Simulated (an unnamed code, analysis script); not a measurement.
# MnPd: energy against the total moment, part 2 of 2

Aim: the energy of MnPd as its total moment is fixed at a series of values, and its answer to a field.

unnamed code; PBEsol, PAW set soft_1 (files made for PBE).

So far. Step 7 (Total moment fixed at 1.111 μB): The energy is -212 meV from the state without spin, and the largest site carries 1.22 μB.

### Step 8. Total moment fixed at 2.778 μB

Level of this step: unnamed-code DFT, collinear, total moment fixed by two Fermi levels; PBEsol, PAW set soft_1; PAW set soft_1 (unnamed code).

Input file input.yaml:

```yaml
crystal:
  lattice:
    - [2.877, 0.0, 0.0]
    - [0.0, 2.877, 0.0]
    - [0.0, 0.0, 3.585]
  atoms:
    - { symbol: Mn, position: [0.0, 0.0, 0.0], spin: 2.778 }
    - { symbol: Pd, position: [0.5, 0.5, 0.5] }
magnetization:
  spin_polarized: true
  initial_magnetization: 2.778
  spin_locking: { lock_magnetization: hard }
kpoints:
  mp_grid: { grid: [13, 13, 11] }
hamiltonian:
  xc: pbesol
  pseudopotentials: { kind: paw, paw: { folder: soft_1 }, xc_functional: pbe }
scf:
  occupations: { method: fermi_dirac, width: 0.05 }
  max_iter: 120
  convergence: { dr2_threshold: 1.0e-08 }
  lower_state_search: "off"
basis:
  ecutwfc: 420.0
```

Launch:

```console
$ dft run input.yaml --threads 1 --pin off --max-ram 2560MiB --backend cpu --events-out ev --progress --plain --runs-dir out
```

Numbers of over 12 decimals in the logs are rounded to 6 here.

The program printed:

```text
[...]
Crystal: 2 atoms, lattice volume = 29.674 Å³
Basis set: ecut = 420 eV, 575 PW (Γ)
Bands: 22, of which v1, the nominal top of the filled ones, is band 17 counted from 1 (16 counted from 0)
Symmetry: 16 space group operations
[...]
k-points: 168 of 1859
[...]
Starting moments: Σ|m| = 2.778 μB on 1 of 2 sites
[...]
Magnetization: 2.7780 μB (17.8890 up, 15.1110 down)
Absolute magnetization: 2.9761 μB (∫|ρ↑−ρ↓|, with the PAW one-centre terms)
[...]
Per-site moments (μB) at R_I (Å): [(2.718307, 1.118447), (0.061104, 1.118447)]
Free energy (F): -10775.045582 eV
[...]
Internal energy: -10775.009857 eV  (E = F + TS)
E sigma→0 (E₀):  -10775.027719 eV
Entropy (-TS):   -0.035725 eV (-17.862 meV/atom)
Fermi energy:    16.841677 (↑ 16.471327, ↓ 17.212028) eV
[...]
[key lines of the parts left out:]
SCF converged after 15 iterations
```

It took 34 s on 1 thread of Intel Xeon at 2.50GHz (Skylake/Cascade Lake), shared host; peak memory 0.41 GiB.

The energy is -716 meV from the state without spin, and the largest site carries 2.72 μB.

### Step 9. Total moment fixed at 5 μB

input.yaml, the sections that differ from step 8:

```yaml
crystal:
  lattice:
    - [2.877, 0.0, 0.0]
    - [0.0, 2.877, 0.0]
    - [0.0, 0.0, 3.585]
  atoms:
    - { symbol: Mn, position: [0.0, 0.0, 0.0], spin: 5.0 }
    - { symbol: Pd, position: [0.5, 0.5, 0.5] }
magnetization:
  spin_polarized: true
  initial_magnetization: 5.0
  spin_locking: { lock_magnetization: hard }
# kpoints, hamiltonian, scf, basis: as in step 8
```

The program printed:

```text
[...]
Crystal: 2 atoms, lattice volume = 29.674 Å³
Basis set: ecut = 420 eV, 575 PW (Γ)
Bands: 23, of which v1, the nominal top of the filled ones, is band 17 counted from 1 (16 counted from 0)
Symmetry: 16 space group operations
[...]
k-points: 168 of 1859
[...]
Starting moments: Σ|m| = 5 μB on 1 of 2 sites
[...]
Magnetization: 5.0000 μB (19.0000 up, 14.0000 down)
Absolute magnetization: 5.0007 μB (∫|ρ↑−ρ↓|, with the PAW one-centre terms)
[...]
Per-site moments (μB) at R_I (Å): [(4.149300, 1.118447), (0.541851, 1.118447)]
Free energy (F): -10775.325980 eV
[...]
Internal energy: -10775.317534 eV  (E = F + TS)
E sigma→0 (E₀):  -10775.321757 eV
Entropy (-TS):   -0.008446 eV (-4.223 meV/atom)
Fermi energy:    17.448249 (↑ 18.190786, ↓ 16.705712) eV
[...]
[key lines of the parts left out:]
SCF converged after 11 iterations
```

The job ended after 26 s (1 thread; peak memory 0.42 GiB).

The energy is -996 meV from the state without spin, and the largest site carries 4.15 μB.

The other 5 runs of this kind were made alike; their results stand in the table below.

### Step 10. No field, tight threshold

A field gives a second route to the same curve. A thousand tesla shift each spin by 58 meV, and the threshold is tightened so that small induced moments are resolved.

input.yaml, the sections that differ from step 9:

```yaml
crystal:
  lattice:
    - [2.877, 0.0, 0.0]
    - [0.0, 2.877, 0.0]
    - [0.0, 0.0, 3.585]
  atoms:
    - { symbol: Mn, position: [0.0, 0.0, 0.0], spin: 3.87 }
    - { symbol: Pd, position: [0.5, 0.5, 0.5] }
magnetization:
  spin_polarized: true
scf:
  occupations: { method: fermi_dirac, width: 0.05 }
  max_iter: 120
  convergence: { dr2_threshold: 1.0e-10 }
  lower_state_search: "off"
# kpoints, hamiltonian, basis: as in step 9
```

The program printed:

```text
[...]
Crystal: 2 atoms, lattice volume = 29.674 Å³
Basis set: ecut = 420 eV, 575 PW (Γ)
Bands: 23, of which v1, the nominal top of the filled ones, is band 17 counted from 1 (16 counted from 0)
Symmetry: 16 space group operations
[...]
k-points: 168 of 1859
[...]
Starting moments: Σ|m| = 3.87 μB on 1 of 2 sites
[...]
SCF converged after 14 iterations
Magnetization: 4.3437 μB (18.6718 up, 14.3282 down)
Absolute magnetization: 4.4232 μB (∫|ρ↑−ρ↓|, with the PAW one-centre terms)
[...]
Per-site moments (μB) at R_I (Å): [(3.871364, 1.118447), (0.353789, 1.118447)]
Free energy (F): -10775.571534 eV
[...]
Internal energy: -10775.564134 eV  (E = F + TS)
E sigma→0 (E₀):  -10775.567834 eV
Entropy (-TS):   -0.007400 eV (-3.700 meV/atom)
Fermi energy:    17.143759 eV
[...]
```

The job ended after 32 s (1 thread; peak memory 0.42 GiB).

The net moment is 4.34 μB a cell.

### Step 11. Field of 1500 T

Changes to input.yaml since step 10:

```diff
@@ -10,2 +10,3 @@
   spin_polarized: true
+  magnetic_field: 1500.0
 kpoints:
```

The program printed:

```text
[...]
Crystal: 2 atoms, lattice volume = 29.674 Å³
Basis set: ecut = 420 eV, 575 PW (Γ)
Bands: 23, of which v1, the nominal top of the filled ones, is band 17 counted from 1 (16 counted from 0)
Symmetry: 16 space group operations
[...]
k-points: 168 of 1859
[...]
Starting moments: Σ|m| = 3.87 μB on 1 of 2 sites
[...]
SCF converged after 15 iterations
Magnetization: 4.4271 μB (18.7135 up, 14.2865 down)
Absolute magnetization: 4.4887 μB (∫|ρ↑−ρ↓|, with the PAW one-centre terms)
[...]
Per-site moments (μB) at R_I (Å): [(3.912846, 1.118447), (0.374790, 1.118447)]
Free energy (F): -10775.952320 eV
[...]
Internal energy: -10775.944913 eV  (E = F + TS)
E sigma→0 (E₀):  -10775.948616 eV
Entropy (-TS):   -0.007406 eV (-3.703 meV/atom)
Fermi energy:    17.170599 eV
[...]
```

Run time: 37 s. Hardware: 1 thread; peak memory 0.42 GiB.

The net moment is 4.43 μB a cell.

The other 2 runs of this kind were made alike; their results stand in the table below.

### Step 12. The curves

Table of energy less the state without spin by total moment:

| total moment (μB/cell) | energy less the state without spin (meV/cell) |
| --- | --- |
| 0.00 | 0 |
| 0.56 | -77.3 |
| 1.11 | -212 |
| 1.67 | -366 |
| 2.22 | -528 |
| 2.78 | -716 |
| 3.33 | -938 |
| 3.89 | -1152 |
| 4.44 | -1237 |
| 5.00 | -996 |

The field that holds a moment is half the difference of the two Fermi levels over μB.

The field that holds the moment by total moment:

| total moment (μB/cell) | field that holds the moment (T) |
| --- | --- |
| 0.56 | -3510 |
| 1.11 | -4642 |
| 1.67 | -4853 |
| 2.22 | -5380 |
| 2.78 | -6398 |
| 3.33 | -7138 |
| 3.89 | -5787 |
| 4.44 | 1802 |
| 5.00 | 12828 |

Site moments:

| total (μB) | Mn no. 1 (μB) | Pd no. 2 (μB) |
| --- | --- | --- |
| 0.556 | 0.6642 | -0.0903 |
| 1.111 | 1.22 | -0.0851 |
| 1.667 | 1.717 | -0.0269 |
| 2.222 | 2.213 | 0.0245 |
| 2.778 | 2.718 | 0.0611 |
| 3.333 | 3.199 | 0.1145 |
| 3.889 | 3.597 | 0.2392 |
| 4.444 | 3.921 | 0.3793 |
| 5 | 4.149 | 0.5419 |

Total moment against field:

| field (T) | total moment (μB/cell) |
| --- | --- |
| 0 | 4.34 |
| 300 | 4.36 |
| 600 | 4.38 |
| 1500 | 4.43 |

Three Landau terms miss the curve as a whole or at its small-moment end, and no Stoner analysis is made here.

### Step 13. Summary of results

| Property | Result |
| --- | --- |
| state of the free run | ferromagnetic |
| net moment of the free run | 4.34 μB |
| energy of the free run from the state without spin | -1242 meV a cell |
| lowest of the fixed moments tried | M = 4.444 μB, -1237 meV |
| dM/dB between 0 and 300 T | 0.0566 μB a cell per 1000 T |

**Reading.** At this level the system is magnetic: the free run keeps 3.87 μB on the largest site. No other order was typed. The free run, at 4.34 μB, lies 1242 meV under the state without spin and so below every fixed moment tried: the minimum falls between two of them. Among the fixed moments, E(M) falls 1237 meV below the state without spin and is lowest near 4.444 μB on this grid. The field acts on spins alone. The 13 fixed-moment and field runs took 7.4 min of wall time, added up. Energies are free energies at a smearing of 0.05 eV, and with partly filled levels differences shift, at times strongly, as the smearing goes to zero. In doubt: the program's search for lower states was switched off, so a lower magnetic state than those reached may exist.

[Logs and program files are shortened in this print: banners, set-up blocks, solver, clock and traceback lines can be left out without a mark of their own.]

[Logs are printed without paths, hosts, clocks, repeated set-up lines and the standing remarks that a program may print on its own settings, such as how far it seeks lower states.]

[Hosts, paths, dates, database ids (printed as entryN), source tags and the programs' standing remarks are cut or masked in the printed files.]
